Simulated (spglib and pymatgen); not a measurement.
## Rb2TlAgCl6 in Fm-3m

```cif
data_Ag4Cl24Rb8Tl4
_chemical_formula_sum 'Rb8 Tl4 Ag4 Cl24'
_space_group_name_H-M_alt 'Fm-3m'
_space_group_IT_number 225
_space_group_name_Hall '-F 4 2 3'
_cell_length_a 10.65946
_cell_length_b 10.65946
_cell_length_c 10.65946
_cell_angle_alpha 90.000
_cell_angle_beta 90.000
_cell_angle_gamma 90.000
loop_
_atom_site_label
_atom_site_type_symbol
_atom_site_symmetry_multiplicity
_atom_site_Wyckoff_symbol
_atom_site_fract_x
_atom_site_fract_y
_atom_site_fract_z
_atom_site_occupancy
Rb1 Rb 8 c 0.25000 0.25000 0.25000 1
Tl1 Tl 4 a 0.00000 0.00000 0.00000 1
Ag1 Ag 4 b 0.50000 0.50000 0.50000 1
Cl1 Cl 24 e 0.00000 0.00000 0.24872 1
```

Problem. Describe the stacking of atomic layers parallel to (211) and the surface mesh of an ideal cut.

Solution. Surface mesh 7.537 Å × 18.463 Å, angle 90.0°, area 139.16 Å². The stacking repeats (up to a lateral shift) every 2.176 Å. Layers (atoms within 0.1 Å grouped), per mesh:

```json
[
 {"layer": "1", "height (Å)": "0.01", "atoms": "Cl4", "formal charge": "-4", "gap to next (Å)": "1.09"},
 {"layer": "2", "height (Å)": "1.09", "atoms": "Cl2 Rb2 Ag Tl", "formal charge": "+4", "gap to next (Å)": "1.09"}
]
```

With formal charges Rb +1, Tl +3, Ag +1, Cl -1: every repeat unit of whole layers carries a dipole, Tasker type III (polar); the ideal cut needs charge compensation.

Coordinates from mp-1111629 of the Materials Project (computed, not measured). Worked out with spglib and pymatgen to 0.01 Å.
